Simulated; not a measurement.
Diatomic LiB+, multiplicity 2 (lowest of 2S+1 = 2, 4 at CCSD(T)/def2-TZVPP on PBE0 minima; our sources give no spin for the ground state, which may be another).

Seven points along R, fitted to fifth degree in 1/R; most abundant isotopes. Runs in def2 and cc sets follow the lowest solution found near the PBE0 minimum.

The values were computed with an electronic-structure code (Gaussian basis) for Hartree–Fock, density functionals and correlated methods. Values without a source in brackets are computed.

Energies at BHLYP/def2-TZVPP:

| R (Å) | E (hartree) |
|---|---|
| 2.277166 | -31.96686211 |
| 2.338380 | -31.96750955 |
| 2.394697 | -31.96775696 |
| 2.458359 | -31.96771471 |
| 2.522022 | -31.96740254 |
| 2.595479 | -31.96678748 |
| 2.681179 | -31.96582027 |

Question: With a reduced mass of 4.2852 u, find the minimum, the force constant and the constants.

Answer: A fifth-degree polynomial in 1/R puts the minimum at r_e = 2.4172 Å with force constant 33.9 N/m. Then ω_e = (1/2πc)√(k/μ) = 367 cm⁻¹ and B_e = h/(8π²cμr_e²) = 0.6733 cm⁻¹; the cubic and quartic terms give α_e = 0.016 and ω_e x_e = 6.5 cm⁻¹.

The program is a quantum-chemistry and plane-wave code.
